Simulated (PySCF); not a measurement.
Si(H)2(Cl)(OH) (ClH3OSi), SMILES Cl[SiH2]O. Atoms are numbered in the order given.

```xyz
6

Si    -0.0679    -0.7310    -0.1746
O      1.5272    -0.7180    -0.5310
Cl    -0.7220     1.1304     0.4118
H     -0.7599    -1.1041    -1.4201
H     -0.3811    -1.6452     0.9465
H      2.1491    -0.4890     0.1653
```

Geometry optimised at r2SCAN-D4/def2-TZVP. One conformer was computed; it need not be the lowest.

Computed with ωB97X/def2-TZVPD run with PySCF.

Mulliken values depend strongly on the basis, most of all with diffuse functions as here. ESP charges are fitted to the potential on shells at 1.4 to 2.0 van der Waals radii. Atomic charges (e):

| atom | Mulliken | ESP fit | IAO | meta-Löwdin |
|---|---|---|---|---|
| Si1 | 0.55 | 0.37 | 1.09 | 0.96 |
| O2 | -0.38 | -0.56 | -0.80 | -0.75 |
| Cl3 | -0.27 | -0.18 | -0.35 | -0.32 |
| H4 | -0.11 | 0.00 | -0.15 | -0.11 |
| H5 | -0.10 | -0.05 | -0.17 | -0.13 |
| H6 | 0.31 | 0.42 | 0.38 | 0.36 |
